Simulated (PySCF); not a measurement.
Gas-phase reaction: CH₃SiH₃ + 2 C₃H₄ (cyclic) ⇌ H₃SiCCH + 5 CH₂

Computed with PySCF (xtb for GFN2) and rigid-rotor harmonic-oscillator thermochemistry at 1 bar. † marks an energy on the PBE0/def2-TZVP geometry and frequencies; other levels use their own. MP2 freezes the core. Open shells (unrestricted): CH₂ (multiplicity 3); the rest are closed-shell singlets. GFN2 has no spin-polarisation term. MP2 isn't extrapolated to the basis-set limit.

```csv
level,"ΔH°(298 K), kJ"
BLYP/def2-TZVP†,[?]
GFN2-xTB,2424
MP2/def2-TZVPP†,1653
PBE/def2-TZVP†,[?]
PBE0/def2-QZVP†,1640
PBE0/def2-SVP†,[?]
ωB97X-V/def2-TZVP†,1716
```

Task: Complete the blanks.

Result: 
- BLYP/def2-TZVP†, ΔH°(298 K), kJ: 1607
- PBE/def2-TZVP†, ΔH°(298 K), kJ: 1696
- PBE0/def2-SVP†, ΔH°(298 K), kJ: 1679
